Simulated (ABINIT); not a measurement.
ABINIT 10.0.3, DFT, PBE, plane waves, JTH v2.0 PBE PAW: Cs2KAlF6 (from the phase in space group 225, mp-1113092) (F6AlKCs2), 10 atoms. Basis and mesh were picked for this test and aren't claimed converged.

- cell: 6.39, 6.39, 6.39 Å; 60, 60, 60°
- task: scf
- ecut: 17.5 Ha
- pawecutdg: 35 Ha
- nband: 40
- k mesh (ngkpt): 4×4×4
- shiftk: 0×0×0
- nstep: 100
- tolvrs: 1e-09
- occopt: 1
- prtwf: 0
- prtden: 0
- paral_kgb: 1
- ranks over k-points and spins (np_spkpt): 2
- ranks over bands (npband): 1
- ranks over FFT planes (npfft): 1
- bands a rank in one block (bandpp): 40
- wfoptalg: 114
- nline: 4 (default)
- kptopt: 1 (default)
- k-points after symmetry: 8
- bands: 40
- symmetry operations: 48

Settings of this run: diemac = 12, iprcel = 0, dielng = 1.07748, iscf = 12; 2 ranks.

```
iteration  deltaE (Ha)     residm      nres2
---------  -----------  ---------  ---------
1           -2.187E+02  5.571E-04  6.904E+01
2            1.429E-01  9.124E-05  4.449E+01
3            2.519E-02  1.067E-05  1.101E+01
4            1.466E-02  3.322E-05  6.319E+00
5            3.704E-03  1.349E-06  2.091E+00
6            2.144E-03  2.712E-06  1.064E+00
7            6.847E-04  6.696E-07  3.980E-01
8            3.643E-04  8.812E-07  1.893E-01
9            1.319E-04  2.995E-07  7.513E-02
10           6.541E-05  3.475E-07  3.444E-02
11           2.531E-05  1.322E-07  1.410E-02
12           1.197E-05  1.497E-07  6.325E-03
13           4.809E-06  5.748E-08  2.636E-03
14           2.206E-06  6.820E-08  1.167E-03
15           9.072E-07  2.433E-08  4.917E-04
16           4.074E-07  3.151E-08  2.159E-04
17           1.705E-07  9.722E-09  9.161E-05
18           7.521E-08  1.434E-08  4.002E-05
19           3.203E-08  3.637E-09  1.705E-05
20           1.384E-08  6.375E-09  7.422E-06
21           6.038E-09  1.233E-09  3.173E-06
22           2.524E-09  2.652E-09  1.377E-06
23           1.150E-09  3.636E-10  5.902E-07
24           4.568E-10  9.558E-10  2.557E-07
25           2.316E-10  9.503E-11  1.097E-07
26           6.446E-11  2.935E-10  4.749E-08
27           5.252E-11  2.459E-11  2.040E-08
28           1.330E-11  8.148E-11  8.820E-09
29           8.271E-12  6.450E-12  3.793E-09
30          -9.095E-13  2.082E-11  1.639E-09
31           9.294E-12  1.627E-12  7.051E-10
```

It converged after 31 SCF iterations.

Question: The cycle is slow. Which setting should be changed?

Answer: One answer among several that fit: iscf = 14 (12 SCF iterations), all else kept. The first change moves the result by: energy under 0.001 meV/atom, forces (largest component) under 0.001 meV/Å, pressure under 0.001 GPa. Counts are of single runs.
